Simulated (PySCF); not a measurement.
Gas-phase reaction: In(CH₃)₂NH₂ + C₄H₈ (cyclic) ⇌ InH₃ + C₄H₁₀ (n-butane) + CH₃CN

Method: PySCF energies plus ideal-gas RRHO corrections (1 bar). S°(298 K) at PBE0/def2-TZVP differs from the NASA 1993 table for C₄H₁₀ (n-butane) (-9 J/mol/K); whether the harmonic model or the table's entry is off was not settled. † marks an energy on the PBE0/def2-TZVP geometry and frequencies; other levels use their own. CCSD(T) freezes the core. All species are closed-shell singlets. In: scalar-relativistic def2 core potential, no spin-orbit coupling. Methyl groups turn as free rotors in In(CH₃)₂NH₂. In(CH₃)₂NH₂, InH₃: computed as isolated molecules; such fragments, hydroxides, amides, oligomers or adducts are transient or little studied in the gas. CCSD(T) isn't extrapolated to the basis-set limit. The harmonic model lacks anharmonicity and excited electronic states, which grow with temperature; levels with a mode under 35 cm⁻¹ are left out. Internal rotation in C₄H₁₀ (n-butane) is treated as a harmonic vibration of one conformer, which makes the entropy rough. Soft modes under 120 cm⁻¹ make the harmonic entropy rough for In(CH₃)₂NH₂.

ΔH° and ΔS° at 298 K: CCSD(T)/def2-SVP† 8 kJ, 131 J/K; PBE/def2-SVP 49 kJ, 122 J/K; PBE/def2-TZVP† 63 kJ, 131 J/K; PBE0/def2-TZVP 71 kJ, 131 J/K; LDA/def2-TZVP† 113 kJ, 131 J/K; ωB97X-V/def2-TZVP† 62 kJ, 131 J/K.

Q: With the heat capacities included, give log10 K (1 bar) at 1000, 1400, 1800, 2000, 2500 K from CCSD(T)/def2-SVP†, PBE/def2-SVP, PBE/def2-TZVP†, PBE0/def2-TZVP, LDA/def2-TZVP†, ωB97X-V/def2-TZVP†.

A: 
```json
[
 {"T (K)": "1000", "CCSD(T)/def2-SVP†": "6.4", "PBE/def2-SVP": "3.8", "PBE/def2-TZVP†": "3.5", "PBE0/def2-TZVP": "3.1", "LDA/def2-TZVP†": "0.9", "ωB97X-V/def2-TZVP†": "3.6"},
 {"T (K)": "1400", "CCSD(T)/def2-SVP†": "6.4", "PBE/def2-SVP": "4.5", "PBE/def2-TZVP†": "4.4", "PBE0/def2-TZVP": "4.1", "LDA/def2-TZVP†": "2.5", "ωB97X-V/def2-TZVP†": "4.4"},
 {"T (K)": "1800", "CCSD(T)/def2-SVP†": "6.5", "PBE/def2-SVP": "4.9", "PBE/def2-TZVP†": "4.9", "PBE0/def2-TZVP": "4.7", "LDA/def2-TZVP†": "3.4", "ωB97X-V/def2-TZVP†": "4.9"},
 {"T (K)": "2000", "CCSD(T)/def2-SVP†": "6.5", "PBE/def2-SVP": "5.0", "PBE/def2-TZVP†": "5.1", "PBE0/def2-TZVP": "4.9", "LDA/def2-TZVP†": "3.8", "ωB97X-V/def2-TZVP†": "5.1"},
 {"T (K)": "2500", "CCSD(T)/def2-SVP†": "6.5", "PBE/def2-SVP": "5.2", "PBE/def2-TZVP†": "5.4", "PBE0/def2-TZVP": "5.2", "LDA/def2-TZVP†": "4.3", "ωB97X-V/def2-TZVP†": "5.4"}
]
```
